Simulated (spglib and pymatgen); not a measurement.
Space group R-3m, hexagonal axes (No. 166); a = b = 4.455 Å, c = 24.481 Å, α = β = 90.00°, γ = 120.00°

```csv
atom,site,symmetry,x,y,z
K,3b,-3m,0.0000,0.0000,0.5000
Er,3a,-3m,0.0000,0.0000,0.0000
Te,6c,3m,0.0000,0.0000,0.2641
```

### Question
Compute the powder pattern for neutron radiation (λ = 1.5401 Å).

### Answer
Simulated powder pattern, neutron, λ = 1.5401 Å (kinematic, ideal powder, no thermal factors, coherent scattering alone; the 30 strongest lines at most, above 1 %, up to 2θ = 90°):

```tsv
2θ (°)	d (Å)	I/Imax (%)	hkl
10.83	8.160	21	(0003)
27.30	3.264	100	(1 0 -1 4)
34.58	2.591	15	(1 0 -1 7)
37.47	2.397	46	(0 1 -1 8)
40.45	2.227	51	(1 1 -2 0)
42.00	2.149	9.3	(1 1 -2 3)
44.35	2.040	8.0	(0 0 0 12)
47.09	1.928	14	(0 1 -1 11)
49.49	1.840	34	(0 2 -2 4)
54.25	1.689	6.9	(0 2 -2 7)
56.31	1.632	4.4	(0 0 0 15)
56.32	1.632	23	(2 0 -2 8)
57.83	1.593	3.1	(0 1 -1 14)
61.58	1.504	28	(1 1 -2 12)
63.78	1.458	8.6	(2 0 -2 11)
65.56	1.422	7.7	(1 0 -1 16)
65.76	1.418	44	(2 1 -3 4)
69.80	1.346	9.5	(2 1 -3 7)
71.60	1.316	18	(1 1 -2 15)
71.61	1.316	32	(1 2 -3 8)
73.57	1.286	20	(3 0 -3 0)
74.63	1.270	3.8	(3 0 -3 3)+(0 3 -3 3)
78.12	1.222	8.6	(1 0 -1 19)
78.30	1.220	13	(1 2 -3 11)
79.94	1.199	6.0	(0 2 -2 16)
82.60	1.167	2.8	(0 1 -1 20)
83.12	1.161	9.0	(1 1 -2 18)
86.89	1.120	3.7	(1 2 -3 14)
87.49	1.114	17	(2 2 -4 0)
88.51	1.103	3.2	(2 2 -4 3)
```

Coordinates from mp-9263 of the Materials Project (computed, not measured). (spglib and pymatgen; tolerance 0.01 Å.)
